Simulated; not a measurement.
# Ir(111) / 1 layer Ag(111) / Ir(111): resistance against film thickness

Wanted: interface resistance and thickness dependence for Ir(111) / 1 layer Ag(111) / Ir(111).

Main program and level: unnamed code; plane-wave DFT, PBEsol, PAW files; ballistic transport by layer matching (Landauer), zero bias; PAW set soft_1, in the first sound run; inputs show where later runs differ.

### Step 1. The structure

The cell holds 9 atoms: 8 Ir and 1 Ag. Its edges and angles: a = 2.715 Å, b = 2.715 Å, c = 20.406 Å, α = 90.0°, β = 90.0°, γ = 120.0°. It derives from Ir and Ag. Regions: lead, 8 atoms (8 Ir); films, 1 atom (1 Ag). The structure is stacked along c, and the current runs across the ab planes.

### Step 2. With 1 layer

The film is laid into the lead at the lead's in-plane lattice, and the cell closes on the lead's own image. The mesh across the current, 30×30, is finer than the density's, because channels open and close sharply across the zone. Energies from -1 to 1 eV in steps of 0.036 eV cover the slope of the Fermi function at 300 K, so the program can form a conductance.

Contents of input.yaml:

```yaml
crystal:
  lattice:
    - [2.7148657757, 0.0, 0.0]
    - [-1.3574328878, 2.3511427296, 0.0]
    - [0.0, 0.0, 20.4056446799]
  atoms:
    - { symbol: Ir, position: [0.0, 0.0, 0.0543153294] }
    - { symbol: Ir, position: [0.3333333333, 0.6666666667, 0.1629459881] }
    - { symbol: Ir, position: [0.6666666667, 0.3333333333, 0.2715766468] }
    - { symbol: Ir, position: [0.0, 0.0, 0.3802073056] }
    - { symbol: Ag, position: [0.3333333333, 0.6666666667, 0.5] }
    - { symbol: Ir, position: [0.6666666667, 0.3333333333, 0.6197926944] }
    - { symbol: Ir, position: [0.0, 0.0, 0.7284233532] }
    - { symbol: Ir, position: [0.3333333333, 0.6666666667, 0.8370540119] }
    - { symbol: Ir, position: [0.6666666667, 0.3333333333, 0.9456846706] }
kpoints:
  mp_grid: { grid: [16, 16, 2] }
hamiltonian:
  xc: pbesol
  pseudopotentials: { kind: paw, paw: { folder: soft_1 }, xc_functional: pbe }
scf:
  occupations: { method: fermi_dirac, width: 0.1 }
output:
  transmission: { leads: [[0, 1]], kmesh: [30, 30], e_range: [-1.0, 1.0], de: 0.036 }
  write_potential: true
  write_density: true
  volumetric_format: npy
  elf: true
```

Launch:

```sh
> dft run input.yaml --threads 4 --pin off --max-ram 8192MiB --backend cpu --events-out ev --progress --plain --runs-dir out
```

Numbers of over 12 decimals in the logs are rounded to 6 here.

Log:

```text
Engine: dft, x86_64-unknown-linux-gnu
Pseudopotentials: kind: paw
Pseudopotential: Ir, paw, valence charge 17, recommended cutoff 420 eV (normal), soft_1/Ir.paw
Pseudopotential: Ag, paw, valence charge 19, recommended cutoff 420 eV (normal), soft_1/Ag.paw
Functional definition: PBEsol
  exchange = pbesol_x
  correlation = pbesol_c
Crystal: 9 atoms, lattice volume = 130.250 Å³
Basis set: ecut = 420 eV, 2583 PW (Γ)
Bands: 93, of which v1, the nominal top of the filled ones, is band 78 counted from 1 (77 counted from 0)
Symmetry: 12 space group operations
Space group: P-3m1 (ITA 164), of the structure as read, at distance tolerance 5.1e-5 Å
k-points: 60 of 512
Non-local potential: Ir, projectors of the file, l = 0: 3, l = 1: 2, l = 2: 2, l = 3: 1
Non-local potential: Ag, projectors of the file, l = 0: 3, l = 1: 2, l = 2: 2, l = 3: 1
PAW form: soft (Blöchl's): semilocal exchange-correlation on the pseudo side does not see the compensation charge
PAW frozen core: Ir, regenerated for the run's functional, and the local potential with it (the file was generated under x = pbe(κ = 0.804, μ = 0.219515), c = pbe(β = 0.066725))
PAW frozen core: Ag, regenerated for the run's functional, and the local potential with it (the file was generated under x = pbe(κ = 0.804, μ = 0.219515), c = pbe(β = 0.066725))
PAW one-centre angular grid: Ir, 590 points (default); XC on 64 Gauss nodes
PAW one-centre angular grid: Ag, 590 points (default); XC on 64 Gauss nodes
Initial density: superposition of atomic densities (chi_scale 0.1, normalization cell, long waves of neutral atoms (reshape's long-wave potential 4.24 eV rms, cloud 2.86 Å wide))
Initial wavefunctions: pseudopotential atomic-orbital guess
Functional: x = pbesol(κ = 0.804, μ = 0.123457), c = pbesol(β = 0.046)
SCF iter   1: F=—  HF=-101926.553861 eV  |F-HF|=—  |Δ(HF+E_count)|=         —  Δρ=5.78e-2  dr2=8.89e0  ethr=3.10e-3  ⟨swp⟩=5.4  Hψ=17777  notcnv=0  defer=52
preconditioner: auto → Kerker (q_TF=auto, 2.809 Å⁻¹)  [metal: Δε(μ)=0.009 eV  Ē_g=7.505 eV  σ=0.100 eV  W_gap=0.02  n_scr=48 (ndim 8)  ℏωp=29.6 eV  f_vac=0.000  D(μ)=7.49/eV (n_scr^D=86)]
SCF iter   2: F=—  HF=-101925.659912 eV  |F-HF|=—  |Δ(HF+E_count)|=   8.94e-1  Δρ=3.15e-2  dr2=3.30e0  ethr=3.10e-3  ⟨swp⟩=2.0  Hψ=6905  notcnv=0  defer=143
SCF iter   3: F=—  HF=-101925.295469 eV  |F-HF|=—  |Δ(HF+E_count)|=   3.64e-1  Δρ=4.39e-3  dr2=1.38e-1  ethr=2.13e-3  ⟨swp⟩=3.0  Hψ=8414  notcnv=0  defer=143
SCF iter   4: F=—  HF=-101925.285181 eV  |F-HF|=—  |Δ(HF+E_count)|=   1.03e-2  Δρ=1.48e-3  dr2=3.12e-2  ethr=8.89e-5  ⟨swp⟩=1.0  Hψ=6280  notcnv=0  defer=143
SCF iter   5: F=—  HF=-101925.283898 eV  |F-HF|=—  |Δ(HF+E_count)|=   1.28e-3  Δρ=7.22e-4  dr2=3.02e-3  ethr=2.01e-5  ⟨swp⟩=1.0  Hψ=5494  notcnv=0  defer=143
SCF iter   6: F=—  HF=-101925.283553 eV  |F-HF|=—  |Δ(HF+E_count)|=   3.45e-4  Δρ=2.99e-4  dr2=1.13e-3  ethr=1.95e-6  ⟨swp⟩=2.0  Hψ=9047  notcnv=0  defer=142
SCF iter   7: F=—  HF=-101925.283493 eV  |F-HF|=—  |Δ(HF+E_count)|=   5.96e-5  Δρ=9.93e-5  dr2=2.20e-4  ethr=7.27e-7  ⟨swp⟩=1.1  Hψ=5435  notcnv=0  defer=142
SCF iter   8: F=—  HF=-101925.283487 eV  |F-HF|=—  |Δ(HF+E_count)|=   6.40e-6  Δρ=4.04e-5  dr2=1.09e-5  ethr=1.42e-7  ⟨swp⟩=1.0  Hψ=5427  notcnv=0  defer=142
SCF iter   9: F=—  HF=-101925.283468 eV  |F-HF|=—  |Δ(HF+E_count)|=   1.92e-5  Δρ=6.66e-6  dr2=3.49e-7  ethr=7.01e-9  ⟨swp⟩=2.0  Hψ=6121  notcnv=0  defer=142
SCF iter  10: F=-101925.283468 eV  HF=-101925.283468 eV  |F-HF|=7.38e-9  |Δ(HF+E_count)|=   5.12e-9  Δρ=2.02e-6  dr2=1.01e-8  ethr=6.45e-11  ⟨swp⟩=7.6  Hψ=12271  notcnv=0
SCF 1 converged in 10 iterations: F = -101925.283468 eV  dr2 = 1.01e-8
  greatest PAW one-centre occupation: 1.001 electrons in one spin orbital (limit 2), on the Ag atom at site 4 (counted from 0), in its partial waves of l = 0
transmission: 346 of 3458 steps passed
transmission: 692 of 3458 steps passed
[...]
transmission: 3458 of 3458 steps passed
SCF converged after 10 iterations
Free energy (F): -101925.283468 eV
Harris-Foulkes:  -101925.283468 eV  (|F-HF|=7.38e-9)
Internal energy: -101925.007501 eV  (E = F + TS)
E sigma→0 (E₀):  -101925.145485 eV
Entropy (-TS):   -0.275966 eV (-30.663 meV/atom)
Fermi energy:    24.402424 eV
--- Per-component energies (eV) ---
  E_band       = -938.407305
  E_kinetic    = 4786.851141
  E_local      = -10951.862467  (includes V_loc(G=0)·N_el)
  E_nonlocal   = 1578.700934
  E_hartree    = 4330.910907
  E_xc         = -1991.081652
  E_vxc        = -2252.937205  (∫ρ·V_xc dr)
  E_paw        = -76926.499106  (= ΣΔE_a)
  E_vpaw       = -2760.983891  (= ΣTr[D̂ρ^β])
  E_aug_tail   = 0.003211  (compensation charges beyond the density's cutoff)
  E_ewald      = -22754.475994
  E_core_change = 2.445525  (= ΣΔE_core)
  E_smearing   = -0.275966  (= −TS)
  E_closure    = 0.000000  (closes the sum)
  Σ components = -101925.283468   (vs F -101925.283468, Δ=0.00e0)
--- Band table (eV; the first three rows and the last of 60) ---
  k-point 0: bands = [... 74 lower, 23.1302, 23.1302, 23.1549, 23.1549, 23.2433, 23.2433, 23.4627, 23.4627, ... 11 higher]
  k-point 1: bands = [... 74 lower, 23.1326, 23.1523, 23.1523, 23.2373, 23.2373, 23.4879, 23.4879, 23.5308, ... 11 higher]
  k-point 2: bands = [... 74 lower, 22.8220, 22.8379, 23.0958, 23.1283, 23.2918, 23.3293, 23.5331, 23.6220, ... 11 higher]
  k-point 59: bands = [... 74 lower, 24.2283, 24.6184, 24.7606, 24.8358, 24.9140, 24.9617, 25.1746, 28.7300, ... 11 higher]
--- Transmission ---
  basis      : 55 plane waves across, 38 finite elements along
  points     : 91, standing for a mesh of 30 x 30
  filling    : by the input's occupations and mesh, since the crystals that have channels conduct as metals do. If one of these is a semiconductor, that mesh has misplaced its level
  energies   : 56 from -1.000000 to 0.980000 eV about the Fermi level, 0.036000 eV apart; the leads are filled to 0.000000 eV, and channels, transmission and decay are at 0.008000 eV
  crystal 0  : Ir1, at the sites [0, 1], period 2.2167 Å, over 17.73 Å; its Hamiltonian steps by up to 10.7 meV
    offset         : up to 0.0000 Å between an atom of the period and one for which it stands
    filled         : 8.1 meV under the level at which it is neutral
    channels       : 1.575556e0 a spin
    conductance    : 1.9290e15 S/m² at 300 K; may be off by some 0.0 % by where its bands' edges are placed, 6.1 % from the k-mesh, 0.0 % from the distance to neutral
    slowest decay  : 0.0479 /Å at (0.3333, 0.3333)
  junction   : crystal 0 to crystal 0, 0.70 to 18.89 Å
    transmission   : 7.200951e-1 a spin
    conductance    : 8.7049e14 S/m² at 300 K (8.0231e14 on every other point, 8.7001e14 on every other energy)
    error estimate : 0.1 % from the energy spacing and 0.0 % from band edges of the leads and from resonances (wavevectors taken as independent; lower de), 6.0 % from the k-mesh, 18.8 % from the steps of its leads' Hamiltonians or their offsets (lay more layers), 0.1 % from the distance to neutral
    resistance     : 6.3035e-4 Ω µm² beyond half of each lead's own
```

Run time: 79 s. Hardware: 4 threads of AMD EPYC 7B13 (Zen 3), shared host; peak memory 0.91 GiB.

Numbers from this step:

- free energy: -101925.2835 eV
- energy at zero smearing: -101925.1455 eV
- Fermi energy: 24.40 eV
- cell area: 6.383 Å²
- step of the lead's potential: 10.7 meV
- ballistic conductance of the lead: 1.93e15 S/m²
- estimated errors of the lead's conductance: 0, 6.1, 0 % (band edges, k-mesh, distance from neutral)
- lead conductance per cell: 1.589 G₀
- conductance of the junction: 8.70e14 S/m²
- junction conductance per cell: 0.7171 G₀
- estimated errors of the junction's conductance: 0.1, 0, 6, 18.8, 0.1 % (energy step, band edges, k-mesh, leads' steps, distance from neutral)
- area resistance that the stack adds (contact term taken off, spin by spin): 0.6303 fΩ m²

Per spin. Transmission, zone mean against energy, zero at the Fermi level:

energy (eV), transmission, zone mean and a bar from the least value:
```
   -1.000      0.549 ######
   -0.892      0.502 
   -0.820      0.512 #
   -0.712      0.570 #########
   -0.640      0.584 ###########
   -0.532      0.615 ###############
   -0.424      0.684 ########################
   -0.352      0.646 ###################
   -0.244      0.646 ###################
   -0.136      0.700 ##########################
   -0.064      0.713 ############################
   -0.028      0.723 #############################
    0.008      0.720 #############################
    0.044      0.702 ##########################
    0.116      0.731 ##############################
    0.224      0.702 ##########################
    0.332      0.690 #########################
    0.404      0.698 ##########################
    0.440      0.706 ###########################
    0.512      0.660 #####################
    0.620      0.644 ###################
    0.692      0.603 #############
    0.800      0.574 ##########
    0.872      0.551 #######
    0.980      0.505
```

Per spin. Open channels, zone mean, lead against energy, zero at the Fermi level:

energy (eV), open channels, zone mean, lead and a bar from the least value:
```
   -1.000       1.54 #####
   -0.928       1.48 ##
   -0.856       1.45 #
   -0.784       1.43 
   -0.712       1.47 ##
   -0.676       1.52 ####
   -0.604       1.53 #####
   -0.532       1.55 ######
   -0.460       1.54 #####
   -0.388       1.47 ##
   -0.316       1.46 ##
   -0.244       1.51 ####
   -0.172       1.54 #####
   -0.100       1.58 #######
   -0.028       1.59 ########
    0.008       1.58 #######
    0.080       1.60 ########
    0.152       1.67 ###########
    0.224       1.64 ##########
    0.296       1.66 ###########
    0.368       1.74 ###############
    0.440       1.78 #################
    0.512       1.85 ####################
    0.584       2.03 #############################
    0.656       2.06 ##############################
    0.692       2.01 ############################
    0.764       1.96 ##########################
    0.836       1.79 #################
    0.908       1.74 ###############
    0.980       1.56 ######
```

Transmission over k1 and k2. At 0.0080 eV from the Fermi level.

Values, 12 rows by 16 columns, each cell a mean:
```
0.48 0.78 0.81 0.94 0.90 0.92 0.91 0.80 0.59 0.77 0.47 0.71 0.79 0.85 0.46 0.79
0.85 0.80 0.97 1.03 0.63 0.57 0.56 0.98 0.95 0.78 0.79 0.81 0.81 0.52 0.74 0.76
0.87 0.93 0.83 0.85 0.82 0.73 0.72 0.80 0.92 0.78 0.89 0.87 0.77 0.75 0.78 0.77
0.89 0.91 0.62 0.63 0.73 0.64 0.56 0.59 0.69 0.70 0.54 0.83 0.89 0.91 0.54 0.76
0.77 0.91 0.64 0.64 0.66 0.52 0.38 0.32 0.40 0.54 0.67 0.56 0.77 0.94 0.58 0.73
0.40 0.76 0.94 0.96 0.75 0.57 0.35 0.16 0.14 0.32 0.54 0.73 0.87 1.15 0.57 0.63
0.50 0.72 0.85 0.96 0.73 0.69 0.51 0.32 0.18 0.25 0.42 0.61 0.77 0.82 0.95 0.76
0.76 0.40 0.85 0.93 0.74 0.52 0.68 0.58 0.46 0.42 0.49 0.61 0.71 0.40 0.90 0.93
0.83 0.76 0.87 0.83 0.87 0.86 0.54 0.79 0.74 0.66 0.65 0.73 0.80 0.50 0.89 0.89
0.85 0.79 0.58 0.65 0.83 0.91 0.93 0.98 1.14 0.68 0.47 0.50 0.78 1.19 0.94 0.94
0.67 0.51 0.78 0.72 0.84 0.49 0.69 0.75 0.67 0.87 0.90 0.90 0.88 0.93 0.65 0.75
0.42 0.56 0.87 0.82 0.82 0.79 0.72 0.50 0.50 0.61 0.93 0.88 0.87 0.92 0.70 0.58
```
Columns: k1 (b1) from -0.5 to 0.467; rows upwards: k2 (b2) from -0.5 to 0.467.

Open channels over k1 and k2. At 0.0080 eV from the Fermi level.

Ten even steps from '_' (0.00) to '@' (3.47), each cell a mean:
```
++++++::++--::::::::::::++--++++++++::::::::::::::::::::::++
======::++++==::::::::::++++========::::__..::::::::::__..::
====++++@@++--++########++--++@@++++++==::::::==::::==::::::
::::==++==++++++----------++++++++==++::::::::::::__::::::::
::::::====++++++++++++++++++++++++==++::::::::::::::==::::::
::::::::%%--++++++++++++++++++++++++--##--::::::::::--::::::
::::::::%%::++++++++++++++++++++++++++==**++::::::::::__..::
==::::::%%::++++++++++++++++++++++++++++====**::::::==....::
--==++++++--++++++++++++++++++++++++++++++++--++++++++::----
++====++==++++++++++++++++++++++++++++++++++++++==++++::++++
++++++--@@++++++++++++++++++++++++++++++++++++++++++@@::++++
++++++::++++==++++++++++++++++++++++++++++++++++++++++++--==
======::++++==++==++++++++++++++++++++++++++++++++====++++==
++::::::++------##--++++++++++++++++++++++++++++++::%%------
::::____::::::::::**====++++++++++++++++++++++++++::%%::::::
::::::..::::::::::::++**==++++++++++++++++++++++++::%%::::::
::::::::++::::::::::::--++++++++++++++++++++++++++++++--::::
::::::::::..::::::::::::++==++++++++==========++++++==++==::
==::::::==..::==::::::==++++++@@++--==********++--++@@++++==
--::____--::::--::____--------==++++++----------==++**------
++==::..::::::::::::..::::++++++====++::::::::::::==++::++++
++++==::==::::::::::::==::++++++++==--==::::::::::::++::++++
```
Columns: k1 (b1) from -0.5 to 0.467; rows upwards: k2 (b2) from -0.5 to 0.467.

ELF in the ca plane at fractional y = 0.667, with atoms of Ir and Ag within 0.2 Å of it. It is the smooth field of the valence electrons, not physical close to the nuclei.

Values, 5 rows by 16 columns, each cell a mean:
```
0.42 0.28 0.31 0.28 0.40 0.33 0.36 0.38 0.21 0.18 0.21 0.39 0.35 0.34 0.39 0.28
0.34 0.29 0.38 0.31 0.34 0.30 0.31 0.32 0.22 0.30 0.22 0.33 0.31 0.30 0.33 0.31
0.29 0.33 0.55 0.39 0.30 0.23 0.25 0.30 0.28 0.57 0.27 0.30 0.25 0.24 0.30 0.40
0.30 0.33 0.53 0.39 0.30 0.22 0.24 0.31 0.29 0.64 0.28 0.31 0.24 0.23 0.30 0.40
0.32 0.31 0.46 0.34 0.30 0.28 0.29 0.30 0.23 0.38 0.23 0.30 0.28 0.28 0.31 0.34
```
Columns run along c (16.0 Å, from fractional 0.05 to 0.83 of the cell), rows up along a (2.7 Å). Atoms in or near the plane, at fractional coordinates: Ir at (0.16, 0.33), Ag at (0.50, 0.33).

Electrostatic potential energy in the ca plane at fractional y = 0.667, with atoms of Ir and Ag within 0.2 Å of it. With pseudopotentials it is smooth inside the atoms' cores, unlike the true potential.

Values in eV, 5 rows by 16 columns, each cell a mean:
```
 -5  21  21  23   1  11   7   5  25  23  25   3   8   9   1  23
  7  21   3  18   9  16  14  13  23  10  23  11  15  16  11  18
 22  14 -29   2  22  24  24  24  14   1  15  23  24  24  22   0
 23  12 -31  -2  24  25  25  25  12   6  13  25  25  25  24  -4
 12  19 -11  14  15  20  18  17  20   2  21  17  19  19  15  13
```
Columns run along c (16.0 Å, from fractional 0.05 to 0.83 of the cell; values clipped at the 3rd and 97th percentile), rows up along a (2.7 Å). Atoms in or near the plane, at fractional coordinates: Ir at (0.16, 0.33), Ag at (0.50, 0.33).

Valence density in the ca plane at fractional y = 0.667, with atoms of Ir and Ag within 0.2 Å of it. It is the smooth field of the valence electrons, not physical close to the nuclei.

Values in e/Å³, 5 rows by 16 columns, each cell a mean:
```
 2  0  0  0  1  1  1  1  0  0  0  1  1  1  1  0
 1  0  1  1  1  1  1  1  0  1  0  1  1  1  1  1
 0  1  6  2  0  0  0  0  1 10  1  0  0  0  0  2
 0  1  8  2  0  0  0  0  2 13  1  0  0  0  0  2
 1  1  3  1  1  0  1  1  1  3  0  1  1  1  1  1
```
Columns run along c (16.0 Å, from fractional 0.05 to 0.83 of the cell), rows up along a (2.7 Å). Atoms in or near the plane, at fractional coordinates: Ir at (0.16, 0.33), Ag at (0.50, 0.33).

The lead's potential steps by 11 meV from period to period, small in itself. The program estimates the junction's conductance to 6 % from the k-mesh, 0.1 % from the leads' distance from neutral and 19 % from their steps.

By hand: 1/G − 1/G_lead = 1/0.8705 − 1/1.929 = 0.630 fΩ m² with G in 10¹⁵ S/m².

### Step 3. With 3 layers, k-mesh 16×16×1, film layers 3

The stack now holds 3 film layers; the k-mesh follows the cell, and the energies span -0.27 to 0.27 eV.

System of this step: Ir(111) / 3 layers Ag(111) / Ir(111). The cell holds 12 atoms: 9 Ir and 3 Ag. Its edges and angles: a = 2.715 Å, b = 2.715 Å, c = 27.967 Å, α = 90.0°, β = 90.0°, γ = 120.0°. It derives from Ir and Ag. Regions: lead, 9 atoms (9 Ir); films, 3 atoms (3 Ag). The structure is stacked along c, and the current runs across the ab planes.

Contents of input.yaml:

```yaml
crystal:
  lattice:
    - [2.7148657757, 0.0, 0.0]
    - [-1.3574328878, 2.3511427296, 0.0]
    - [0.0, 0.0, 27.9667546868]
  atoms:
    - { symbol: Ir, position: [0.0, 0.0, 0.0396306016] }
    - { symbol: Ir, position: [0.3333333333, 0.6666666667, 0.1188918047] }
    - { symbol: Ir, position: [0.6666666667, 0.3333333333, 0.1981530078] }
    - { symbol: Ir, position: [0.0, 0.0, 0.2774142109] }
    - { symbol: Ag, position: [0.3333333333, 0.6666666667, 0.3648196744] }
    - { symbol: Ag, position: [0.6666666667, 0.3333333333, 0.4603693984] }
    - { symbol: Ag, position: [0.0, 0.0, 0.5559191225] }
    - { symbol: Ir, position: [0.3333333333, 0.6666666667, 0.643324586] }
    - { symbol: Ir, position: [0.6666666667, 0.3333333333, 0.7225857891] }
    - { symbol: Ir, position: [0.0, 0.0, 0.8018469922] }
    - { symbol: Ir, position: [0.3333333333, 0.6666666667, 0.8811081953] }
    - { symbol: Ir, position: [0.6666666667, 0.3333333333, 0.9603693984] }
kpoints:
  mp_grid: { grid: [16, 16, 1] }
hamiltonian:
  xc: pbesol
  pseudopotentials: { kind: paw, paw: { folder: soft_1 }, xc_functional: pbe }
scf:
  occupations: { method: fermi_dirac, width: 0.1 }
output:
  transmission:
    leads: [[0, 1]]
    kmesh: [30, 30]
    e_range: [-0.27, 0.27]
    de: 0.036
  write_potential: true
  write_density: true
  volumetric_format: npy
```

Log:

```text
[...]
Crystal: 12 atoms, lattice volume = 178.513 Å³
Basis set: ecut = 420 eV, 3531 PW (Γ)
Bands: 126, of which v1, the nominal top of the filled ones, is band 105 counted from 1 (104 counted from 0)
Symmetry: 12 space group operations
[...]
k-points: 30 of 256
[...]
--- Transmission ---
  basis      : 55 plane waves across, 46 finite elements along
  points     : 91, standing for a mesh of 30 x 30
[...]
filled         : 9.4 meV under the level at which it is neutral
    channels       : 1.588889e0 a spin
[...]
slowest decay  : 0.0369 /Å at (0.3333, 0.3333)
  junction   : crystal 0 to crystal 0, -0.70 to 25.05 Å
    transmission   : 4.687800e-1 a spin
[...]
resistance     : 1.2688e-3 Ω µm² beyond half of each lead's own
[key lines of the parts left out:]
SCF converged after 11 iterations
Free energy (F): -128770.071558 eV
Fermi energy:    23.082814 eV
```

It took 48 s on 4 threads; peak memory 1.1 GiB.

This step gave:

* free energy: -128770.0716 eV
* energy at zero smearing: -128769.9071 eV
* Fermi energy: 23.08 eV
* step of the lead's potential: 6.7 meV
* estimated errors of the lead's conductance: 0, 6.2, 0.1 % (band edges, k-mesh, distance from neutral)
* conductance of the junction: 5.60e14 S/m²
* junction conductance per cell: 0.4610 G₀
* estimated errors of the junction's conductance: 0.5, 0.2, 6, 3.6, 0.3 % (energy step, band edges, k-mesh, leads' steps, distance from neutral)
* area resistance that the stack adds (contact term taken off, spin by spin): 1.269 fΩ m²

Per spin. Table of transmission, zone mean by energy, zero at the Fermi level:

| energy (eV) | transmission, zone mean |
| --- | --- |
| -0.270 | 0.400 |
| -0.234 | 0.388 |
| -0.198 | 0.393 |
| -0.162 | 0.409 |
| -0.126 | 0.414 |
| -0.090 | 0.430 |
| -0.054 | 0.447 |
| -0.018 | 0.463 |
| 0.018 | 0.469 |
| 0.054 | 0.471 |
| 0.090 | 0.456 |
| 0.126 | 0.449 |
| 0.162 | 0.448 |
| 0.198 | 0.455 |
| 0.234 | 0.464 |
| 0.270 | 0.478 |

The conductance of the junction is 5.6e14 S/m², 36 % under the 8.7e14 S/m² of the last finished run.

[end of part 1 of 2]

[Logs are printed without paths, hosts, clocks, repeated set-up lines and the standing remarks that a program may print on its own settings, such as how far it seeks lower states.]

[Hosts, paths, dates, database ids (printed as entryN), source tags and the programs' standing remarks are cut or masked in the printed files.]
